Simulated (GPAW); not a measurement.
# Convergence study of the k-point mesh for SrO (I4mm, 2 atoms in the cell)

```
CELL_PARAMETERS angstrom
      0.00000     2.56710     2.56710
      2.56710     0.00000     2.56710
      2.56710     2.56710     0.00000
ATOMIC_POSITIONS crystal
  Sr 0.00974 0.00974 0.99026
  O  0.50000 0.50000 0.50000
```

Method of the run: PBEsol, GPAW PAW datasets PBEsol (made by gpaw-setup) (plane waves; GPAW).

Base settings: mode = pw; ecut = 900 eV; xc = PBEsol; kpts = 4 4 4; mesh shift (steps) = 0 0 0; occupations.name = fermi-dirac; occupations.width = 0.05 eV; nbands = -6; convergence.forces = 0.001 eV/Å; convergence.bands = -4.

Only quantities that move along the ladder and can be compared are tabulated.

The count of work is k-points × plane waves × bands × iterations; it is no time. Core times come from one kind of shared machine, to one figure; runs under 30 s give none.

The starting cell has typed, rounded lattice constants, without a prior relaxation at this level. Its lattice was rescaled by up to half a per cent. One atom was moved a little off its site on purpose.

| kpts | free energy less the last step's (meV/atom) | largest difference of a force vector from the last step's (eV/Å) | gap on the mesh (eV) | count of work / last | core time / last (rough) |
|---|---|---|---|---|---|
| 2 2 2 | 98.72 | 0.195 | 3.043 | 0.0048 | – |
| 3 3 3 | 12.57 | 0.021 | 3.733 | 0.0086 | – |
| 4 4 4 | 1.77 | 0.005 | 3.249 | 0.015 | – |
| 5 5 5 | 0.29 | 0.003 | 3.439 | 0.020 | – |
| 6 6 6 | 0.06 | 0.002 | 3.254 | 0.033 | – |
| 7 7 7 | 0.01 | 0.000 | 3.350 | 0.048 | 0.06 |
| 8 8 8 | 0.00 | 0.000 | 3.255 | 0.067 | 0.1 |
| 9 9 9 | 0.00 | 0.001 | 3.312 | 0.089 | 0.1 |
| 11 11 11 | 0.00 | 0.001 | 3.293 | 0.15 | 0.2 |
| 13 13 13 | 0.00 | 0.000 | 3.282 | 0.22 | 0.3 |
| 14 14 14 | 0.00 | 0.000 | 3.255 | 0.29 | 0.5 |
| 18 18 18 | 0.00 | 0.000 | 3.255 | 0.57 | 0.8 |
| 22 22 22 | 0.00 | 0.000 | 3.255 | 1.0 | 1 |

Coarsest kpts that holds the free energy within 2 meV/atom of the last step, with all finer ones: 4 4 4, at 0.015 of the last step's count of work; the step before is off by 13 meV/atom.

Coarsest kpts that holds the forces within 0.01 eV/Å of the last step, with all finer ones: 4 4 4, at 0.015 of the last step's count of work; the step before is off by 0.021 eV/Å.

The gap on the mesh jumps up and down from mesh to mesh; it is no smooth measure of convergence.
